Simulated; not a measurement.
The crystal is SnH2C (chair-type functionalised monolayer).

The cell holds 4 atoms: 1 C, 1 Sn and 2 H. Its edges and angles: a = 3.605 Å, b = 3.605 Å, c = 30.200 Å, α = 90.0°, β = 90.0°, γ = 120.0°. Vacuum lies along c.

```xyz
4
Lattice="3.6052 0.0000 0.0000 -1.8026 3.1222 0.0000 0.0000 0.0000 30.2000" Properties=species:S:1:pos:R:3
C     0.0000    2.0815   15.7487
Sn    1.8026    1.0407   15.0826
H     0.0000    2.0815   16.8503
H     1.8026    1.0407   13.3497
```

The structure was relaxed with PBE. The runs that relaxed it are not among those shown.

Gaps computed with an electronic-structure code without a self-energy: PBE 2.16 eV and PBE0 3.73 eV.

Question: Estimate the G0W0@PBE gap with 6×6×1 mesh, 659 empty bands, screening to 90 eV, PAW set soft_1 files.

About 3.67 eV: on its mesh the run moves the gap from 2.16 eV by +1.51 eV. Among the scalar-relativistic levels given, PBE0 is nearest (+0.06 eV). Bands and cutoff are finite, so the gap is not at the basis limit. The miss can reach some tenths of an eV and take either sign; the mesh is an error of its own. The mesh in the plane is coarse for a sheet; gap and any exciton binding can still move on denser ones. The many-body steps are scalar-relativistic: spin-orbit coupling is not in them.

Measured cost of this study's runs, whether or not they are used above (SnH2C, 4 atoms, k-mesh 6×6×1, cutoff 420 eV), all on 4 threads of Arm Neoverse V1, shared host:

| run | level | empty bands | screening cutoff | frequencies | wall time |
| --- | --- | --- | --- | --- | --- |
| SCF and bands | PBE | – | – | – | 4.1 s |
| G0W0 | PBE | 659 | 90 eV | contour deformation | 8.1 min |
| SCF and bands | PBE0 | – | – | – | 75 s |

[Paths, hosts, dates, memory and timing lines, banners, echoed tables and standing remarks are left out of the program output.]

[Logs are printed without paths, hosts, clocks, repeated set-up lines and the standing remarks that a program may print on its own settings, such as how far it seeks lower states.]

[Runs of the session that timed out or met a known fault of the program may be left out.]

[Cells called generated may have been cut or substituted from an entry of the Crystallography Open Database or the Materials Project.]

[Hosts, paths, dates, database ids (printed as entryN), source tags and the programs' standing remarks are cut or masked in the printed files.]
